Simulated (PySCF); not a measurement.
Gas-phase reaction: SiBr2 + Br2 ⇌ SiBr4

Energies from PySCF, thermal terms from the rigid-rotor harmonic-oscillator model, ideal gas at 1 bar. Table values come from the NASA 1993 polynomials. † marks an energy on the PBE0/def2-TZVP geometry and frequencies; other levels use their own. 6-31G* has spherical d functions here. All species are closed-shell singlets. Br: all electrons, no relativistic terms. The table's entry may be an old estimate for SiBr2, SiBr4 (not checked at source).

```json
[
 {"level": "table", "ΔH°(298 K), kJ": "-394.1"},
 {"level": "HF/6-31G*", "ΔH°(298 K), kJ": "-373.3"},
 {"level": "PBE/def2-SVP", "ΔH°(298 K), kJ": "[?]"},
 {"level": "PBE/def2-TZVP†", "ΔH°(298 K), kJ": "[?]"},
 {"level": "PBE0/def2-QZVP†", "ΔH°(298 K), kJ": "-383.3"},
 {"level": "PBE0/def2-TZVP", "ΔH°(298 K), kJ": "[?]"},
 {"level": "r2SCAN/def2-TZVP†", "ΔH°(298 K), kJ": "-404.7"},
 {"level": "ωB97M-V/def2-TZVP†", "ΔH°(298 K), kJ": "-390.1"},
 {"level": "ωB97X-V/def2-TZVP†", "ΔH°(298 K), kJ": "[?]"}
]
```

Task: Fill in the missing entries.

Result: 
- PBE/def2-SVP, ΔH°(298 K), kJ: -356.7
- PBE/def2-TZVP†, ΔH°(298 K), kJ: -357.1
- PBE0/def2-TZVP, ΔH°(298 K), kJ: -386.9
- ωB97X-V/def2-TZVP†, ΔH°(298 K), kJ: -407.3
